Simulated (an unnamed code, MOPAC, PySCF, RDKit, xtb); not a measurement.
Noncovalent pair: FH2Sb (SMILES [F][SbH2]) (first 4 atoms) with FH2Sb (SMILES [F][SbH2]); geometry from B3LYP-D3(BJ)/def2-TZVP, rigid monomers moved along the line of their centres of mass till F1···Sb6 is 4.00 Å.
(charge 0, multiplicity 1):
```xyz
8

F      1.004    -0.029     0.913
Sb    -0.707    -0.009    -0.048
H     -1.148    -1.595     0.441
H      0.040    -0.657    -1.468
F     -0.715     0.071     3.955
Sb     0.962    -0.293     4.907
H      1.082    -1.910     4.343
H      0.095    -0.845     6.300
```

```
level                                                 interaction energy (meV)  cost
----------------------------------------------------  ------------------------  ----
UFF                                                                      -31.9     -
PM3                                                                       -7.1     -
PM6                                                                     -109.2     -
GFN1-xTB                                                                -150.5     -
HF/3-21G (no counterpoise)                                              -234.8     -
PBE-D3(BJ)/def2-TZVPPD                                                  -126.9    ×1
PBE-D4/def2-TZVPPD                                                      -135.4    ×1
r2SCAN-D3(BJ)/def2-TZVPPD                                               -127.3    ×2
B3LYP/3-21G (no counterpoise)                                           -225.2     -
B3LYP-D3(BJ)/def2-TZVPPD                                                -142.6    ×1
B3LYP-D4/def2-TZVPPD                                                    -149.0    ×1
PBE0/def2-TZVPPD                                                         -97.4    ×1
PBE0-D3(BJ)/def2-TZVPPD                                                 -135.9    ×1
PBE0-D4/def2-TZVPPD                                                     -140.3    ×1
wB97X-V/def2-TZVPPD                                                     -134.0    ×4
wB97M-V/def2-TZVPPD                                                     -130.6    ×4
MP2/def2-TZVPPD                                                         -124.7    ×2
SCS-MP2/def2-TZVPPD                                                     -118.3     -
CCSD(T)/def2-SVPD                                                       -130.3    ×5
MP2/CBS(def2-SVPD, def2-TZVPPD) + ΔCCSD(T)/def2-SVPD                    -128.3    ×7
```

The rows run from -234.8 (HF/3-21G (no counterpoise)) to -7.1 meV (PM3). The dispersion term adds -38.5 in PBE0-D3(BJ), -42.9 in PBE0-D4. The 3 functionals in def2-TZVPPD without D3 or D4 span 36.6, from wB97X-V to PBE0.

Counterpoise-corrected where a basis set is named; no monomer relaxation. Rows marked so take none. RDKit's UFF carries no charges.

Correlated levels freeze the cores. Filled d and f shells under p-block atoms count as core. CBS(a, b) extrapolates the correlation energy as X⁻³ and adds the Hartree–Fock energy of set b. Rows in 3-21G carry no dispersion term and start afresh at each structure; the Pople sets are all-electron and without relativity. The state reached by PM3, PM6 isn't checked.

Codes used: unnamed code (Gaussian basis) for Hartree–Fock, density functionals and correlated methods; MOPAC for PM3, PM6 (differences of heats of formation); PySCF for 3-21G rows, the dispersion terms; RDKit for the force fields; xtb for the GFN methods. Values without a source in brackets are computed. In def2 rows elements past Kr take small-core potentials, without spin–orbit coupling.

Costs are rough ratios of core time to PBE/def2-TZVPPD (about 11 s over the structures, on one shared machine); a dash marks a level with no comparable run of its own.

The unnamed code is a quantum-chemistry and plane-wave program.
